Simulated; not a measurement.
Process, species as SMILES: O=[C]C=O -> O=C[C-]=O (an electron is taken up)

Property: adiabatic electron affinity (0 K, with zero-point energies), in eV. Positive where the reaction releases energy. Set-up: 6-31G* and kin with 6d, 5d where marked; non-relativistic; 6-311+G** with 5d; UHF or UKS for open shells; spin-orbit terms left out; LANL2DZ all-electron up to Ne. Ab initio and DFT rows: single points at B3LYP-D3(BJ) geometries, with unscaled harmonic terms from B3LYP/6-31G* at its own minima. Sets without +, aug- or the D of def2-TZVPD hold no diffuse functions, which anions need. A UHF reference is markedly spin-contaminated in at least one set, which strains HF and MP2. The Hartree-Fock reference of O=[C-]C=O is unstable towards a lower, spin-broken solution.

```
level         program  adiabatic electron affinity (0 K, with zero-point energies) (eV)
------------  -------  ----------------------------------------------------------------
HF/STO-3G     unnamed                                                             -5.20
HF/3-21G      unnamed                                                             -0.97
HF/LANL2DZ    unnamed                                                              0.04
HF/6-31G*     unnamed                                                             -0.60
HF/6-311+G**  unnamed                                                             -0.06
```

No value to compare with is used here. The 5 habitual levels span -5.20 (HF/STO-3G) to 0.04 eV (HF/LANL2DZ).

The sets are all those run for this method; runs whose electronic state is in doubt are left out.
